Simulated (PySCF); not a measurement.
Gas-phase reaction: 4 BO → B2O3 + B2O

Method: PySCF energies plus ideal-gas RRHO corrections (1 bar). 'Table' is the NASA 1993 thermochemical table (part measured, part estimated). After a fit of one offset per element over all species, the range-separated, M06-2X, PBE0/def2-QZVP and CCSD(T)/def2-TZVPP enthalpies, where run, lie to one side of the table for BO (+18 kJ/mol), B2O (+77 kJ/mol): a fault of the table's entry, another state or a shared error of the levels is possible; this was not checked at source. S°(298 K) at PBE0/def2-TZVP differs from the NASA 1993 table for B2O (+19 J/mol/K); whether the harmonic model or the table's entry is off was not settled. † marks an energy on the PBE0/def2-TZVP geometry and frequencies. MP2 freezes the core. Open shells (unrestricted): BO (multiplicity 2); the rest are closed-shell singlets. MP2 isn't extrapolated to the basis-set limit; its ΔH°(298 K) is -627.4 kJ in def2-SVP and -660.1 kJ in def2-TZVPP. The harmonic model lacks anharmonicity and excited electronic states, which grow with temperature; levels with a mode under 35 cm⁻¹ are left out. Strong static correlation: B2O. Soft modes under 120 cm⁻¹ make the harmonic entropy rough for B2O3, B2O. The table's entry may be an old estimate for BO, B2O3, B2O (not checked at source).

log10 K (1 bar standard state):

```
T (K)  table  BLYP/def2-TZVP†  HF/def2-TZVP†  MP2/def2-SVP†  MP2/def2-TZVPP†  ωB97X-V/def2-TZVP†
-----  -----  ---------------  -------------  -------------  ---------------  ------------------
600     48.6             42.0           36.3           40.0             42.8                50.2
800     32.5             27.9           23.6           26.4             28.5                34.1
1600     8.5              7.0            4.9            6.3              7.3                10.1
2000     3.8              3.0            1.2            2.3              3.2                 5.4
2500     0.0             -0.3           -1.6           -0.8             -0.1                 1.7
```
Ten kJ in ΔG° is worth 0.87 decades in K at 600 K and 0.21 at 2500 K.
